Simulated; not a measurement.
## BaLiGe (built on the sites of a database entry of BaLiSi): following an unstable mode

Which phase does BaLiGe (built on the sites of a database entry of BaLiSi) fall into along its unstable mode, and how much energy does it gain?

Method: DFT PBE+D4, scalar-relativistic, plane waves, PAW.

The structure was built from a prototype and need not be the compound's stable phase.

## 1. The structure

Symmetry: P-6m2, No. 187, hexagonal system. The conventional cell has a = 4.945 Å, b = 4.945 Å, c = 3.894 Å, α = 90.00°, β = 90.00°, γ = 120.00°. Ba has 6 Ge at 3.46 Å and 6 Li at 3.46 Å nearest. Li has 3 Ge at 2.86 Å and 6 Ba at 3.46 Å nearest. Nearest to Ge lie 3 Li at 2.86 Å and 6 Ba at 3.46 Å. Farther neighbours are not listed.

## 2. Response at finite wavevector

The cell comes from relaxations at this level that are not shown. Stability and thermal properties need the whole zone. Linear response on a 2×2×2 q mesh gives force constants as far as a supercell of that size would.

input.yaml reads:

```yaml
crystal:
  lattice:
    - [4.9450818579, 2.8547e-06, 0.0]
    - [-2.4725434012, 4.2825650854, 0.0]
    - [0.0, 0.0, 3.8936167477]
  atoms:
    - { symbol: Ba, position: [0.6666666667, 0.3333333333, 0.0] }
    - { symbol: Li, position: [0.0, 0.0, 0.5] }
    - { symbol: Ge, position: [0.3333333333, 0.6666666667, 0.5] }
kpoints:
  mp_grid: { grid: [12, 12, 12] }
hamiltonian:
  xc: pbe
  dispersion: d4
scf:
  occupations: { method: methfessel_paxton, width: 0.2 }
output:
  eigenvalues: true
phonons:
  method: dfpt
  qmesh: [2, 2, 2]
  temperatures: { t_max: 1000, t_step: 50 }
  qpath:
    path:
      - [[0.0, 0.0, 0.0], [0.5, 0.0, 0.0], [0.33333333, 0.33333333, 0.0], [0.0, 0.0, 0.0], [0.0, 0.0, 0.5], [0.5, 0.0, 0.5], [0.33333333, 0.33333333, 0.5], [0.0, 0.0, 0.5]]
      - [[0.5, 0.0, 0.5], [0.5, 0.0, 0.0]]
      - [[0.33333333, 0.33333333, 0.5], [0.33333333, 0.33333333, 0.0]]
    npoints: 10
```

Launch:

```console
> dft run input.yaml --threads 4 --pin off --max-ram 14336MiB --backend cpu --events-out ev --progress --plain --runs-dir out
```

Numbers of over 12 decimals in the logs are rounded to 6 here.

Log:

```text
Engine: dft, x86_64-unknown-linux-gnu
Pseudopotentials: kind: paw
Pseudopotential: Ba, paw, valence charge 10, recommended cutoff 420 eV (normal), Ba.paw
Pseudopotential: Li, paw, valence charge 3, recommended cutoff 420 eV (normal), Li.paw
Pseudopotential: Ge, paw, valence charge 14, recommended cutoff 420 eV (normal), Ge.paw
Functional definition: PBE
  parameter kappa = 0.804
  parameter beta = 0.066725
  exchange = pbe_x(kappa = kappa, mu = beta*pi^2/3)
  correlation = pbe_c(beta = beta)
Crystal: 3 atoms, lattice volume = 82.458 Å³
Basis set: ecut = 420 eV, 1639 PW (Γ), exchange–correlation on 72×72×54 points (8 copies of the dense FFT grid, shifted against one another)
Bands: 18, of which v1, the nominal top of the filled ones, is band 14 counted from 1 (13 counted from 0)
Symmetry: 12 space group operations
k-points: 133 of 1728 (time reversal used)
Non-local potential: Ba, projectors of the file, l = 0: 3, l = 1: 2, l = 2: 2, l = 3: 2
Non-local potential: Li, projectors of the file, l = 0: 3, l = 1: 2, l = 2: 1
Non-local potential: Ge, projectors of the file, l = 0: 2, l = 1: 2, l = 2: 3, l = 3: 1
PAW form: soft (Blöchl's): semilocal exchange-correlation on the pseudo side does not see the compensation charge
PAW one-centre angular grid: Ba, 194 points (default); XC on 64 Gauss nodes
PAW one-centre angular grid: Li, 110 points (default); XC on 64 Gauss nodes
PAW one-centre angular grid: Ge, 590 points (default); XC on 64 Gauss nodes
Initial density: superposition of atomic densities (neutral atoms: chi_scale 0, normalization atom), corrected by the library's trained network
Initial wavefunctions: pseudopotential atomic-orbital guess
Functional: x = pbe(κ = 0.804, μ = 0.219515), c = pbe(β = 0.066725)
SCF iter   1: F=—  HF=-10450.803016 eV  |F-HF|=—  |Δ(HF+E_count)|=         —  Δρ=1.38e-3  dr2=3.64e-3  ethr=1.77e-3  ⟨swp⟩=8.7  Hψ=13802  notcnv=0
preconditioner: auto → Kerker (q_TF=auto, 2.265 Å⁻¹)  [metal: Δε(μ)=0.015 eV  Ē_g=10.165 eV  σ=0.200 eV  W_gap=0.06  n_scr=20 (ndim 8)  ℏωp=14.7 eV  f_vac=0.000  D(μ)=1.50/eV (n_scr^D=8)]
SCF iter   2: F=—  HF=-10450.802605 eV  |F-HF|=—  |Δ(HF+E_count)|=   4.11e-4  S|Δr|=    0.00e0  Δρ=9.17e-4  dr2=1.81e-3  ethr=1.35e-5  ⟨swp⟩=1.8  Hψ=4029  notcnv=0
SCF iter   3: F=—  HF=-10450.802309 eV  |F-HF|=—  |Δ(HF+E_count)|=   2.96e-4  S|Δr|=    0.00e0  Δρ=2.70e-4  dr2=6.63e-5  ethr=6.72e-6  ⟨swp⟩=2.1  Hψ=3013  notcnv=0
SCF iter   4: F=—  HF=-10450.802259 eV  |F-HF|=—  |Δ(HF+E_count)|=   4.95e-5  S|Δr|=    0.00e0  Δρ=1.52e-4  dr2=1.99e-5  ethr=2.46e-7  ⟨swp⟩=2.0  Hψ=3871  notcnv=0
SCF iter   5: F=—  HF=-10450.802265 eV  |F-HF|=—  |Δ(HF+E_count)|=   5.74e-6  S|Δr|=    0.00e0  Δρ=3.99e-5  dr2=3.02e-6  ethr=7.36e-8  ⟨swp⟩=2.0  Hψ=3932  notcnv=0
SCF iter   6: F=—  HF=-10450.802263 eV  |F-HF|=—  |Δ(HF+E_count)|=   1.81e-6  S|Δr|=    0.00e0  Δρ=1.41e-5  dr2=2.67e-7  ethr=1.12e-8  ⟨swp⟩=2.6  Hψ=3530  notcnv=0
SCF iter   7: F=—  HF=-10450.802263 eV  |F-HF|=—  |Δ(HF+E_count)|=   4.57e-8  S|Δr|=    0.00e0  Δρ=3.33e-6  dr2=1.37e-8  ethr=9.90e-10  ⟨swp⟩=2.3  Hψ=3947  notcnv=0
SCF iter   8: F=—  HF=-10450.802263 eV  |F-HF|=—  |Δ(HF+E_count)|=  5.88e-10  S|Δr|=    0.00e0  Δρ=6.33e-7  dr2=4.37e-10  ethr=5.06e-11  ⟨swp⟩=2.0  Hψ=4030  notcnv=0
SCF iter   9: F=—  HF=-10450.802263 eV  |F-HF|=—  |Δ(HF+E_count)|=  1.40e-10  S|Δr|=    0.00e0  Δρ=1.98e-7  dr2=4.39e-11  ethr=1.62e-12  ⟨swp⟩=2.0  Hψ=3482  notcnv=0
SCF iter  10: F=-10450.802263 eV  HF=-10450.802263 eV  |F-HF|=1.82e-12  |Δ(HF+E_count)|=  1.82e-12  S|Δr|=    0.00e0  Δρ=3.28e-8  dr2=9.10e-13  ethr=1.00e-12  ⟨swp⟩=6.5  Hψ=12013  notcnv=0
SCF 1 converged in 10 iterations: F = -10450.802263 eV  dr2 = 9.10e-13
  greatest PAW one-centre occupation: 1.000 electrons in one spin orbital (limit 2), on the Li atom at site 1 (counted from 0), in its partial waves of l = 0
phonons: the bands overlap, so this run is a metal and interpolates without the dipole-dipole term. If the crystal is really an insulator or semiconductor, its LO-TO splitting is missing
NSCF: frozen V_eff on 133 k-points
NSCF: frozen V_eff on 518 k-points
DFPT response loops at q = (0, 0, 0) (fractional): preconditioner auto → Kerker (q_TF=auto, 2.265 Å⁻¹) (partly filled bands, converged f_vac=0.000); β = 1.00, the filter's whole step (`scf.mixing.beta` (0.50) is not read by the response loops under this deck's `scf.mixing.preconditioner`; to damp them name `kerker` or `kerker_dos`, under which they read `scf.mixing.beta`, and type it under 1.00, their step now; both keys bind the ground state too); Broyden in place of MSR1
NSCF: frozen V_eff on 1036 k-points
DFPT response loops at q = (0, 0, -0.5) (fractional): mixed as the last ones told, above
NSCF: frozen V_eff on 1036 k-points
DFPT response loops at q = (0, -0.5, 0) (fractional): mixed as the last ones told, above
NSCF: frozen V_eff on 1036 k-points
DFPT response loops at q = (0, -0.5, -0.5) (fractional): mixed as the last ones told, above
SCF converged after 10 iterations
Stability not checked: this state was not tested for a lower state beside it, because cold or Methfessel-Paxton smearing, or corrected tetrahedra, fill the levels in a way that the test cannot read (fill_not_monotonic; see scf.lower_state_search)
Free energy (F): -10450.802263 eV
Harris-Foulkes:  -10450.802263 eV  (|F-HF|=1.82e-12)
Internal energy: -10450.802967 eV  (E = F + TS)
E sigma→0 (E₀):  -10450.802439 eV
Entropy (-TS):   0.000704 eV (0.235 meV/atom)
Fermi energy:    6.851026 eV
--- Per-component energies (eV) ---
  E_band       = -290.380890
  E_kinetic    = 301.669137
  E_local      = -3099.813516  (includes V_loc(G=0)·N_el)
  E_nonlocal   = 440.695257
  E_hartree    = 1319.977595
  E_xc         = -254.252687
  E_vxc        = -213.905905  (∫ρ·V_xc dr)
  E_paw        = -7265.391355  (= ΣΔE_a)
  E_vpaw       = -358.981380  (= ΣTr[D̂ρ^β])
  E_aug_tail   = 0.000337  (compensation charges beyond the density's cutoff)
  E_ewald      = -1893.236483
  E_disp       = -0.451253  (pairwise vdW)
  E_smearing   = 0.000704  (= −TS)
  E_closure    = -0.000000  (closes the sum)
  Σ components = -10450.802263   (vs F -10450.802263, Δ=0.00e0)
--- Band table (eV; the first three rows and the last of 133) ---
  k-point 0: bands = [... 10 lower, -0.7855, 6.1764, 6.1764, 7.9099, 8.2979, 9.0696, 10.8869, 10.8869]
  k-point 1: bands = [... 10 lower, -0.7128, 6.2276, 6.2276, 7.6775, 8.2802, 9.2804, 10.3669, 10.3669]
  k-point 2: bands = [... 10 lower, -0.5124, 6.3752, 6.3752, 6.9030, 8.7158, 9.6330, 9.6344, 9.6344]
  k-point 132: bands = [... 10 lower, 0.0583, 5.1655, 5.8583, 6.9743, 8.0172, 9.9451, 10.4913, 12.5283]
--- Phonons (Γ-DFPT): 6 representative perturbations + reference (Σ response iterations 19) ---
  ASR residual: 1.716e-5 → 0.000e0 eV/Å²; symmetrization residual: 1.330e-6 eV/Å²
  pairwise dispersion correction: d4 (s6 = 1.0, s8 = 0.95948085, s9 = 1.0, a1 = 0.38574991, a2_bohr = 4.80688534), with the weights of each atom's references fixed at the reference crystal's, and the forces and stress that the weights' published response gives there kept as a pressure on the atom's counted neighbours (hamiltonian.dispersion)
  ASR residual per site (eV/Å²): 9.47e-6 7.02e-6 1.72e-5
  Γ frequencies (cm⁻¹): 0.00 0.00 0.00 103.61 111.82 111.82 247.15 297.22 297.22
--- Phonons (arbitrary-q DFPT): 4 irreducible q on the 2×2×2 mesh ---
  q = [0.0000, 0.0000, 0.0000] (star 1, of the zone-centre solve; hermiticity 9.35e-7, symmetrization 9.81e-8): -0.00 -0.00 0.00 103.61 111.82 111.82 247.15 297.22 297.22
  q = [0.0000, 0.0000, -0.5000] (star 1, 6 solved perturbations in 1953 linear systems a pass and spin channel, the states on 518 of 1728 k-point pairs; hermiticity 6.44e-7, symmetrization 1.52e-7): -97.04 71.44 71.44 91.18 91.18 97.89 253.21 301.60 301.60
  q = [0.0000, -0.5000, 0.0000] (star 3, 9 solved perturbations in 4011 linear systems a pass and spin channel, the states on 518 of 1728 k-point pairs; hermiticity 9.40e-7, symmetrization 2.41e-7): 56.56 60.96 87.24 88.37 112.23 129.98 235.69 299.64 303.36
  q = [0.0000, -0.5000, -0.5000] (star 3, 9 solved perturbations in 4011 linear systems a pass and spin channel, the states on 518 of 1728 k-point pairs; hermiticity 6.40e-7, symmetrization 5.07e-7): -104.96 67.10 73.84 74.23 111.10 126.03 260.39 292.76 295.09
  sum rule: each row above includes the acoustic sum rule's correction from the zone centre's row sums; it moved no ω² by more than (0.52 cm⁻¹)²
  mesh force constants: q→R imaginary residual 1.54e-17; ASR residual 1.716e-5 → 0.000e0 eV/Å²; symmetrization residual 3.109e-15 eV/Å²
  interpolated dispersion: 93 rows × 9 modes
  density of states and harmonic sums: on the 16×16×16 q-mesh, interpolated from the force constants of a 2×2×2 supercell (no non-analytic term)
  largest difference from the sums on the solved wave vectors: F 7.94e-2 eV, S 9.96e-5 and C_V 2.44e-5 eV/K
  zero-point energy: 0.080931 eV/cell   skipped modes (ω ≤ 0): 175, of them read as no rigid motion or as one in doubt: 172 (6.401e-1 modes/cell left out, lowest -104.96 cm⁻¹)   left out of the sums: 7.12e-2 of the cell's modes: C_V's classical limit lies that fraction below 3 k_B per atom; for a crystal, a wire or a layer, F and S can be off by more, and a phonons.interpolated_qmesh denser along its periods is the remedy for the sampling
```

It took 6 min on 4 threads of Intel Xeon Platinum 8488C (Sapphire Rapids), shared host; peak memory 2.2 GiB.

Numbers from this step:

```
volume per atom                                         : 27.49 Å³
gap on the k-mesh                                       : 0 eV
sum-rule residual before enforcement                    : 1.72e-5 eV/Å²
lowest frequency on the path                            : -105.0 cm⁻¹
point group                                             : -6m2
highest frequency on the path or at a solved wavevector : 304 cm⁻¹
highest optical mode at the zone centre (no LO-TO term) : 297.2 cm⁻¹
lowest optical zone-centre mode                         : 103.6 cm⁻¹
lowest mode on the q mesh (acoustic modes at Γ apart)   : -105.0 cm⁻¹
```

Frequencies (cm⁻¹) solved at each irreducible wavevector; negative means imaginary. Frequencies by wavevector, by row:

```tsv
q in reciprocal lattice units	star	mode 1	mode 2	mode 3	mode 4	mode 5	mode 6	mode 7	mode 8	mode 9
0 0 0	1	0	0	0	103.6	111.8	111.8	247.2	297.2	297.2
0 0 -0.5	1	-97	71.4	71.4	91.2	91.2	97.9	253.2	301.6	301.6
0 -0.5 0	3	56.6	61	87.2	88.4	112.2	130	235.7	299.6	303.4
0 -0.5 -0.5	3	-105	67.1	73.8	74.2	111.1	126	260.4	292.8	295.1
```

Interpolated from a 2×2×2 q mesh, rough between the solved points. Phonon branches along the path, in cm⁻¹:

```tsv
point	branch 1	branch 2	branch 3	branch 4	branch 5	branch 6	branch 7	branch 8	branch 9
Γ	0	0	0	104	112	112	247	297	297
halfway	38	39	67	97	113	118	242	299	300
M	57	61	87	88	112	130	236	300	303
halfway	62	63	83	87	117	130	235	300	304
K	64	72	76	86	121	131	234	300	304
halfway	44	45	72	95	115	118	240	299	301
Γ	0	0	0	104	112	112	247	297	297
halfway	-52	43	43	91	106	106	250	299	299
A	-97	71	71	91	91	98	253	302	302
halfway	-102	73	74	75	102	117	257	297	298
L	-105	67	74	74	111	126	260	293	295
halfway	-104	62	68	83	114	124	261	292	296
H	-104	56	68	86	119	120	261	291	296
halfway	-103	69	72	79	104	119	258	296	298
A	-97	71	71	91	91	98	253	302	302
jump to L	-105	67	74	74	111	126	260	293	295
halfway	-50	64	65	85	112	128	249	296	299
M	57	61	87	88	112	130	236	300	303
jump to H	-104	56	68	86	119	120	261	291	296
halfway	-48	66	66	82	121	125	249	298	298
K	64	72	76	86	121	131	234	300	304
```

The phonon branches as a text plot (rows in cm⁻¹):

```
    295 |********************************************************
    278 |
    261 |                       *********************     **
    244 |******      ***********                     *****  ****
    227 |      ******                                           *
    210 |
    193 |
    176 |
    159 |
    142 |
    125 |   ***********             ************   **************
    108 |********     *********   *********  *************
     91 |  *************    ********      ****  ***   *******   *
     74 |   **   ******         **********************  *********
     57 |  * ********* **     **         *****       ********  **
     40 |  **         **     *
     23 |**             **  *                          *      *
      6 |*               ***
    -11 |                  *
    -28 |                   **
    -45 |                                             *      *
    -62 |                     *                             *
    -79 |                      *                     *
    -96 |                       *********************     **
         Γ     M   K      Γ      A     L   H     A|L    M|H     K
```

Symmetry leaves 4 wavevectors to solve. The lowest mode among them, the acoustic zeros apart, lies at q = (0, -0.5, -0.5) and is imaginary, 105.0i cm⁻¹, so the energy falls along it.

## 3. The mode frozen in, largest atomic shift 0 Å

The mode followed lies at q = (0, 0, -0.5) with frequency 97.0i cm⁻¹, one of the unstable modes though not the softest. At small amplitude the distorted cell has space group no. 187 by a symmetry search on the positions. The undistorted cell that holds it gives the zero of energy on the same k mesh.

System of this step: BaLiGe (built on the sites of a database entry of BaLiSi). It takes space group P-6m2 (No. 187, hexagonal). Conventional cell: a = 4.945 Å, b = 4.945 Å, c = 3.894 Å, α = 90.00°, β = 90.00°, γ = 120.00°. Nearest to Ba lie 6 Ge at 3.46 Å and 6 Li at 3.46 Å. Nearest to Li lie 3 Ge at 2.86 Å and 6 Ba at 3.46 Å. Ge has 3 Li at 2.86 Å and 6 Ba at 3.46 Å nearest. Farther neighbours are not listed.

input.yaml reads:

```yaml
crystal:
  lattice:
    - [2.4725384567, 4.2825679401, 0.0]
    - [-2.4725434012, 4.2825650854, 0.0]
    - [0.0, 0.0, 7.7872334955]
  atoms:
    - { symbol: Ba, position: [0.6666666667, 0.6666666667, 0.0] }
    - { symbol: Ba, position: [0.6666666667, 0.6666666667, 0.5] }
    - { symbol: Li, position: [0.0, 1.0, 0.25] }
    - { symbol: Li, position: [0.0, 1.0, 0.75] }
    - { symbol: Ge, position: [0.3333333333, 0.3333333333, 0.25] }
    - { symbol: Ge, position: [0.3333333333, 0.3333333333, 0.75] }
kpoints:
  mp_grid: { grid: [9, 9, 6] }
hamiltonian:
  xc: pbe
  dispersion: d4
scf:
  occupations: { method: methfessel_paxton, width: 0.2 }
output:
  forces: true
  stress: true
  eigenvalues: true
```

Log:

```text
[...]
Crystal: 6 atoms, lattice volume = 164.915 Å³
Basis set: ecut = 420 eV, 3225 PW (Γ), exchange–correlation on 72×72×108 points (8 copies of the dense FFT grid, shifted against one another)
Bands: 33, of which v1, the nominal top of the filled ones, is band 27 counted from 1 (26 counted from 0)
Symmetry: 24 space group operations
[...]
k-point 0: bands = [... 23 lower, 6.1766, 6.1766, 7.0296, 7.0296, 7.9100, 8.2979, 8.8738, 8.8738, ... 2 higher]
  k-point 1: bands = [... 23 lower, 6.2278, 6.2278, 6.9872, 6.9872, 7.6777, 8.2802, 8.6920, 8.6920, ... 2 higher]
  k-point 2: bands = [... 23 lower, 6.3754, 6.3754, 6.8316, 6.8316, 6.9034, 8.6982, 8.6982, 8.7158, ... 2 higher]
  k-point 47: bands = [... 23 lower, 5.5116, 5.9585, 5.9585, 6.7676, 6.7676, 8.2991, 8.2991, 10.2877, ... 2 higher]
[key lines of the parts left out:]
SCF converged after 7 iterations
Free energy (F): -20901.603724 eV
Fermi energy:    6.852485 eV
P = ⅓ Tr σ = -0.0024 GPa (-0.024 kbar)
```

Elapsed: 4.3 s, on 4 threads; peak memory 0.62 GiB.

This step gave:

- pressure: -0.002367 GPa
- energy from the undistorted cell: 0 meV/atom

The run ends at a pressure of 0.00 GPa.

## 4. The mode frozen in, largest atomic shift 0.32 Å

The atoms are moved along the unstable eigenvector, the largest shift by 0.32 Å, with the cell fixed.

input.yaml, the sections that differ from step 3:

```yaml
crystal:
  lattice:
    - [2.4725384567, 4.2825679401, 0.0]
    - [-2.4725434012, 4.2825650854, 0.0]
    - [0.0, 0.0, 7.7872334955]
  atoms:
    - { symbol: Ba, position: [0.6666666667, 0.6666666667, 0.0] }
    - { symbol: Ba, position: [0.6666666667, 0.6666666667, 0.5] }
    - { symbol: Li, position: [0.0, 1.0, 0.2711876978] }
    - { symbol: Li, position: [0.0, 1.0, 0.7288123022] }
    - { symbol: Ge, position: [0.3333333333, 0.3333333333, 0.2910928991] }
    - { symbol: Ge, position: [0.3333333333, 0.3333333333, 0.7089071009] }
# kpoints, hamiltonian, scf, output: as in step 3
```

Log:

```text
[...]
Crystal: 6 atoms, lattice volume = 164.915 Å³
Basis set: ecut = 420 eV, 3225 PW (Γ), exchange–correlation on 72×72×108 points (8 copies of the dense FFT grid, shifted against one another)
Bands: 33, of which v1, the nominal top of the filled ones, is band 27 counted from 1 (26 counted from 0)
Symmetry: 12 space group operations
[...]
k-point 0: bands = [... 23 lower, 6.0850, 6.0850, 7.1396, 7.1396, 7.8504, 8.3626, 8.9317, 8.9317, ... 2 higher]
  k-point 1: bands = [... 23 lower, 6.1247, 6.1247, 7.1066, 7.1066, 7.6424, 8.3543, 8.7211, 8.7211, ... 2 higher]
  k-point 2: bands = [... 23 lower, 6.2234, 6.2234, 6.9105, 6.9952, 6.9952, 8.6981, 8.7245, 8.7245, ... 2 higher]
  k-point 47: bands = [... 23 lower, 5.6293, 5.7606, 6.1946, 6.3135, 7.4652, 8.2185, 8.3425, 10.1485, ... 2 higher]
[key lines of the parts left out:]
SCF converged after 8 iterations
Free energy (F): -20901.675224 eV
Fermi energy:    7.030212 eV
P = ⅓ Tr σ = 0.1479 GPa (1.479 kbar)
```

It took 4 s on 4 threads; peak memory 0.63 GiB; 15 s of CPU time.

Numbers from this step:

```yaml
pressure: 0.1479 GPa
energy_from_the_undistorted_cell: -12.19 meV/atom
```

The energy, extrapolated to zero smearing, is -12.19 meV/atom against the undistorted cell.

The run ends at a pressure of 0.15 GPa, with forces up to 0.042 eV/Å.

## 5. Energy along the mode, all amplitudes (two of the runs are shown above)

An imaginary frequency means negative curvature, so the energy should fall and then rise again as anharmonic terms take over.

Numbers from this step:

| Quantity | Value |
| --- | --- |
| depth at the lowest point sampled | 12.19 meV/atom |
| largest atomic shift at that point | 0.32 Å |

Table of energy from the parent by largest atomic shift:

```tsv
largest atomic shift (Å)	energy from the parent (meV/atom)
0.000	0
0.040	-0.788
0.080	-2.84
0.140	-6.71
0.220	-10.7
0.320	-12.2
0.450	-4.76
0.600	27.9
```

Displacement at unit largest shift by atom:

```tsv
atom	x (Å)	y (Å)	z (Å)	size
Ba1	0.00	0.00	0.00	0.00
Ba2	0.00	0.00	0.00	0.00
Li3	0.00	0.00	0.52	0.52
Li4	0.00	0.00	-0.52	0.52
Ge5	0.00	0.00	1.00	1.00
Ge6	0.00	0.00	-1.00	1.00
```

The lowest of the steps tried is at 0.32 Å, 12.2 meV/atom below the parent; the bottom of the well need not coincide with a step.

[end of part 1 of 3]

[Logs are printed without paths, hosts, clocks, repeated set-up lines and the standing remarks that a program may print on its own settings, such as how far it seeks lower states.]

[Hosts, paths, dates, database ids (printed as entryN), source tags and the programs' standing remarks are cut or masked in the printed files.]
